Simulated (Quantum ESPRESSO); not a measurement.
**Electric field gradients in NaAlSe₂ (changed cell)**

```
AlNaSe2
1.0
   -3.77358     3.77358     3.23358
    3.77358    -3.77358     3.23358
    3.77358     3.77358    -3.23358
Na Al Se
2 2 4
Cartesian
  0.00000   0.00000   4.85038
  0.00000   0.00000   1.61679
  3.77358   0.00000   1.61679
  0.00000   3.77358   1.61679
  2.48659   1.28699   0.00000
  1.28699   2.48659   3.23358
  2.48659  -1.28699   3.23358
  1.28699   5.06058   0.00000
```
The cell was made here from a computed Materials Project entry: strained by +2 % along the unique axis and by -1 % across it, atoms relaxed (PBE without dispersion, pw.x of a modified build of Quantum ESPRESSO, symmetry kept). The parent is NaAlSe2 in I4/mcm; whether this form has been observed was not checked. Stability against distortions was not tested.

Convention: |Vzz| is the largest principal value, η_Q = (Vxx − Vyy)/Vzz, |C_Q| = |eQVzz/h|. Cores are frozen. Against all-electron runs on small test molecules, this scheme's |Vzz| missed by −7 % on Al. Na, Se had no test against all-electron runs.

Quadrupole moments taken as inputs (sizes, barn, from the tables of PySCF and pymatgen): ²³Na 0.104, ²⁷Al 0.1466.

### Question
What do the calculations give at each independent site (field gradients by the PAW reconstruction of the field gradient on a scalar-relativistic PBE ground state (Quantum ESPRESSO, JTH datasets), 30 Ha, k-mesh 5×5×5 through Γ)?

### Answer
| site | site symmetry | Vzz (a.u.) | η_Q | ∣C_Q∣ (MHz) |
|---|---|---|---|---|
| Na (atoms 1, 2) | 422 | 0.046 | 0.00 | 1.13 (²³Na) |
| Al (atoms 3, 4) | -42m | -0.098 | 0.00 | 3.37 (²⁷Al) |
| Se (atoms 5, 6, 7, 8) | m2m | -1.374 | 0.88 | – |
